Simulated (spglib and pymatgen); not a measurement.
Space group Pbcm (No. 57); a = 12.4524 Å, b = 6.1028 Å, c = 12.0291 Å, α = β = γ = 90.00°

```csv
atom,site,symmetry,x,y,z
Tb,4c,2..,0.7012,0.2500,0.0000
Tb,4d,..m,0.3047,0.2220,0.2500
Fe,8e,1,0.1039,0.4624,0.1391
Sb,4c,2..,0.0280,0.7500,0.0000
Sb,4d,..m,0.2221,0.7336,0.2500
Sb,8e,1,0.4966,0.4866,0.1241
Sb,4c,2..,0.2248,0.2500,0.0000
Sb,4d,..m,0.0584,0.1111,0.2500
```

**Question.** Which lines does a powder of this crystal give with Cu Kα radiation (λ = 1.54184 Å)?

**Answer.** Simulated powder pattern, Cu Kα, λ = 1.54184 Å (kinematic, ideal powder, no thermal factors, no anomalous dispersion; the 30 strongest lines at most, above 1 %, up to 2θ = 90°):

```json
[
 {"2θ (°)": "21.94", "d (Å)": "4.051", "I/Imax (%)": "11", "hkl": "(112)"},
 {"2θ (°)": "25.24", "d (Å)": "3.529", "I/Imax (%)": "19", "hkl": "(212)"},
 {"2θ (°)": "28.68", "d (Å)": "3.113", "I/Imax (%)": "32", "hkl": "(400)"},
 {"2θ (°)": "29.27", "d (Å)": "3.051", "I/Imax (%)": "10", "hkl": "(020)"},
 {"2θ (°)": "29.71", "d (Å)": "3.007", "I/Imax (%)": "22", "hkl": "(004)"},
 {"2θ (°)": "29.98", "d (Å)": "2.981", "I/Imax (%)": "12", "hkl": "(312)"},
 {"2θ (°)": "30.15", "d (Å)": "2.964", "I/Imax (%)": "8.0", "hkl": "(120)"},
 {"2θ (°)": "30.58", "d (Å)": "2.923", "I/Imax (%)": "21", "hkl": "(104)"},
 {"2θ (°)": "32.68", "d (Å)": "2.740", "I/Imax (%)": "69", "hkl": "(220)"},
 {"2θ (°)": "33.08", "d (Å)": "2.708", "I/Imax (%)": "49", "hkl": "(204)"},
 {"2θ (°)": "35.65", "d (Å)": "2.518", "I/Imax (%)": "100", "hkl": "(412)"},
 {"2θ (°)": "36.06", "d (Å)": "2.490", "I/Imax (%)": "13", "hkl": "(500)"},
 {"2θ (°)": "36.55", "d (Å)": "2.459", "I/Imax (%)": "33", "hkl": "(320)"},
 {"2θ (°)": "36.91", "d (Å)": "2.435", "I/Imax (%)": "42", "hkl": "(304)"},
 {"2θ (°)": "37.02", "d (Å)": "2.428", "I/Imax (%)": "7.8", "hkl": "(023)"},
 {"2θ (°)": "42.19", "d (Å)": "2.142", "I/Imax (%)": "81", "hkl": "(024)"},
 {"2θ (°)": "48.76", "d (Å)": "1.868", "I/Imax (%)": "13", "hkl": "(612)+(125)"},
 {"2θ (°)": "49.52", "d (Å)": "1.841", "I/Imax (%)": "9.3", "hkl": "(232)"},
 {"2θ (°)": "51.81", "d (Å)": "1.765", "I/Imax (%)": "24", "hkl": "(424)+(613)"},
 {"2θ (°)": "55.97", "d (Å)": "1.643", "I/Imax (%)": "15", "hkl": "(712)"},
 {"2θ (°)": "56.13", "d (Å)": "1.639", "I/Imax (%)": "11", "hkl": "(432)"},
 {"2θ (°)": "56.65", "d (Å)": "1.625", "I/Imax (%)": "25", "hkl": "(416)"},
 {"2θ (°)": "56.68", "d (Å)": "1.624", "I/Imax (%)": "10", "hkl": "(524)"},
 {"2θ (°)": "60.70", "d (Å)": "1.526", "I/Imax (%)": "9.3", "hkl": "(040)"},
 {"2θ (°)": "61.69", "d (Å)": "1.504", "I/Imax (%)": "17", "hkl": "(008)"},
 {"2θ (°)": "63.60", "d (Å)": "1.463", "I/Imax (%)": "14", "hkl": "(812)"},
 {"2θ (°)": "66.17", "d (Å)": "1.412", "I/Imax (%)": "8.6", "hkl": "(632)"},
 {"2θ (°)": "70.90", "d (Å)": "1.329", "I/Imax (%)": "15", "hkl": "(244)"},
 {"2θ (°)": "71.58", "d (Å)": "1.318", "I/Imax (%)": "14", "hkl": "(228)"},
 {"2θ (°)": "73.88", "d (Å)": "1.283", "I/Imax (%)": "7.9", "hkl": "(328)"}
]
```

The structure is the DFT-relaxed one (GGA, GGA+U or r2SCAN) of Materials Project entry mp-1199267. By spglib and pymatgen, symprec 0.01 Å.
